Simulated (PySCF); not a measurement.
CH₅AsF₂Si, SMILES C[Si](F)(F)[AsH2]. Coordinates come from a B3LYP-D3(BJ)/def2-SVP optimisation. The structure was generated by enumeration, and PubChem lists no compound with its InChIKey, so it may never have been made.

These are B3LYP-D3(BJ)/def2-SVP in PySCF 2.14.0 values and carry that method's errors.

Harmonic wavenumbers (cm⁻¹): 95, 140, 141, 152, 217, 223, 302, 404, 595, 640, 716, 778, 796, 880, 947, 991, 1278, 1424, 1428, 2169, 2180, 3035, 3130, 3137. Rotational constants (GHz): 3.555, 1.332, 1.312; symmetry number 1.

Work out the zero-point energy and the ideal-gas rigid-rotor harmonic-oscillator thermochemistry at 298.15 K and 1 atm.

ZPE = ½ Σ hcν = ½ × 25796 cm⁻¹ = 154.29 kJ/mol. H − E(el) = 177.94 kJ/mol. Entropy in J/(mol K): translation 171.89, rotation 118.57, vibration 84.03, total 374.49. G − E(el) = 66.29 kJ/mol. Cp = 118.15 J/(mol K). Modes under 150 cm⁻¹ make the vibrational entropy uncertain.
